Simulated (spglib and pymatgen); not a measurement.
EuIn$_{2}$(GeIr)$_{4}$ in I-42m

Space group I-42m (No. 121); a = 7.014 Å, b = 7.014 Å, c = 8.828 Å, α = 90.00°, β = 90.00°, γ = 90.00°

| atom | site | symmetry | x | y | z |
|---|---|---|---|---|---|
| Eu | 2a | -42m | 0.0000 | 0.0000 | 0.0000 |
| In | 4c | 222. | 0.0000 | 0.5000 | 0.0000 |
| Ge | 8i | ..m | 0.1827 | 0.1827 | 0.3056 |
| Ir | 8i | ..m | 0.1575 | 0.1575 | 0.6020 |

**Question.** Expand the sites to the full conventional cell.

**Answer.** 22 atoms, in fractional coordinates:

```csv
atom,x,y,z
Eu,0.0000,0.0000,0.0000
Eu,0.5000,0.5000,0.5000
In,0.0000,0.5000,0.0000
In,0.0000,0.5000,0.5000
In,0.5000,0.0000,0.0000
In,0.5000,0.0000,0.5000
Ge,0.1827,0.1827,0.3056
Ge,0.1827,0.8173,0.6944
Ge,0.3173,0.3173,0.8056
Ge,0.3173,0.6827,0.1944
Ge,0.6827,0.3173,0.1944
Ge,0.6827,0.6827,0.8056
Ge,0.8173,0.1827,0.6944
Ge,0.8173,0.8173,0.3056
Ir,0.1575,0.1575,0.6020
Ir,0.1575,0.8425,0.3980
Ir,0.3425,0.3425,0.1020
Ir,0.3425,0.6575,0.8980
Ir,0.6575,0.3425,0.8980
Ir,0.6575,0.6575,0.1020
Ir,0.8425,0.1575,0.3980
Ir,0.8425,0.8425,0.6020
```

Coordinates from mp-1095411 of the Materials Project (computed, not measured). Analysis: spglib and pymatgen, 0.01 Å.
